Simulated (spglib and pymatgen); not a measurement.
Y₅Ga₃: a form to analyse

Given:

```
Y5Ga3
1.0
    7.64557     0.00000     0.00000
    0.00000     7.64557     0.00000
    0.00000     0.00000    14.16449
Y Ga
20 12
Direct
  0.83240   0.82835   0.89646
  0.67165   0.33240   0.89646
  0.16760   0.17165   0.89646
  0.32835   0.66760   0.89646
  0.33240   0.67165   0.60354
  0.17165   0.16760   0.60354
  0.66760   0.32835   0.60354
  0.82835   0.83240   0.60354
  0.66760   0.67165   0.10354
  0.82835   0.16760   0.10354
  0.33240   0.32835   0.10354
  0.17165   0.83240   0.10354
  0.16760   0.82835   0.39646
  0.32835   0.33240   0.39646
  0.83240   0.17165   0.39646
  0.67165   0.66760   0.39646
  0.50000   0.00000   0.75377
  0.00000   0.50000   0.74623
  0.00000   0.50000   0.24623
  0.50000   0.00000   0.25377
  0.62171   0.37829   0.25000
  0.12171   0.12171   0.25000
  0.37829   0.62171   0.25000
  0.87829   0.87829   0.25000
  0.87829   0.12171   0.75000
  0.37829   0.37829   0.75000
  0.12171   0.87829   0.75000
  0.62171   0.62171   0.75000
  0.00000   0.50000   0.00159
  0.50000   0.00000   0.49841
  0.50000   0.00000   0.99841
  0.00000   0.50000   0.50159
```

Question: What is the symmetry of this crystal? Give space group, standard cell and sites.

Answer: Tetragonal, point group 4/mmm, Pearson symbol tP32; the primitive cell holds 32 atoms. Sites, in one of the equivalent choices of origin:

Space group P4/ncc, origin choice 1 (No. 130); a = 7.646 Å, b = 7.646 Å, c = 14.164 Å, α = 90.00°, β = 90.00°, γ = 90.00°

```json
[
 {"atom": "Y", "site": "16g", "symmetry": "1", "x": "0.3324", "y": "0.3283", "z": "0.1035"},
 {"atom": "Y", "site": "4c", "symmetry": "4..", "x": "0.0000", "y": "0.5000", "z": "0.2462"},
 {"atom": "Ga", "site": "8f", "symmetry": "..2", "x": "0.1217", "y": "0.1217", "z": "0.2500"},
 {"atom": "Ga", "site": "4c", "symmetry": "4..", "x": "0.0000", "y": "0.5000", "z": "0.0016"}
]
```

Coordinates from mp-672256 of the Materials Project (computed, not measured). Analysis: spglib and pymatgen, 0.01 Å.
